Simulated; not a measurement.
Isomers of C4H6, B3LYP-D3(BJ)/def2-TZVP minima from an xTB search, which can miss the lowest.
Isomer 1, SMILES C=CC=C (charge 0, multiplicity 1):
```xyz
10

C     -1.8347    -0.1674     0.0359
C     -0.5745    -0.1899    -0.4009
C      0.5745     0.1899     0.4009
C      1.8347     0.1674    -0.0359
H     -2.6613    -0.4594    -0.5976
H     -2.0758     0.1457     1.0452
H     -0.3673    -0.5091    -1.4186
H      0.3673     0.5091     1.4187
H      2.6613     0.4594     0.5976
H      2.0758    -0.1457    -1.0452
```
Isomer 2, SMILES CC#CC (charge 0, multiplicity 1):
| atom | x (Å) | y (Å) | z (Å) |
|---|---|---|---|
| C | 2.0470 | 0.1797 | 0.0832 |
| C | 0.5978 | 0.0524 | 0.0243 |
| C | -0.5978 | -0.0526 | -0.0243 |
| C | -2.0470 | -0.1797 | -0.0832 |
| H | 2.5372 | -0.6857 | -0.3683 |
| H | 2.3861 | 1.0706 | -0.4503 |
| H | 2.3939 | 0.2578 | 1.1160 |
| H | -2.3664 | -0.6087 | -1.0357 |
| H | -2.4184 | -0.8267 | 0.7147 |
| H | -2.5324 | 0.7930 | 0.0235 |

Cores are frozen in the correlated methods. MP2 and its Hartree–Fock in cc-pVQZ are density fitted.

Run with an electronic-structure code (Gaussian basis) for Hartree–Fock, density functionals and correlated methods. Each number belongs to the level named beside it.

The energy of isomer 2 above isomer 1 is E(isomer 2) − E(isomer 1). Total energies (hartree):

| level | isomer 2 | isomer 1 |
|---|---|---|
| HF/cc-pVTZ | -154.9651272 | -154.9778102 |
| MP2/cc-pVTZ | -155.6191754 | -155.6277608 |
| HF/cc-pVQZ | -154.9750056 | -154.9877687 |
| MP2/cc-pVQZ | -155.6694382 | -155.6778626 |
| CCSD(T)/cc-pVTZ | -155.6814923 | -155.6956386 |

Q: Work out the energy of isomer 2 above isomer 1 at the basis-set limit: extrapolate the MP2 correlation part as X⁻³, take Hartree–Fock from the larger set, and add the CCSD(T) − MP2 difference of cc-pVTZ.

A: 
1. Differences (1 hartree = 627.509 kcal/mol): HF/cc-pVTZ 7.959; MP2/cc-pVTZ 5.387; HF/cc-pVQZ 8.009; MP2/cc-pVQZ 5.286; CCSD(T)/cc-pVTZ 8.877.
2. Correlation parts, MP2 less HF: -2.571 in cc-pVTZ (X = 3), -2.723 in cc-pVQZ (X = 4).
3. Limit (4³·(-2.723) − 3³·(-2.571))/(4³ − 3³) = -2.833; with HF/cc-pVQZ it gives 5.176.
4. CCSD(T) less MP2 in cc-pVTZ: 3.490.
Result: 8.67 kcal/mol, against 5.39 at MP2/cc-pVTZ. It is an estimate of this method's limit, not of the exact value.

The program is a code for electronic structure.
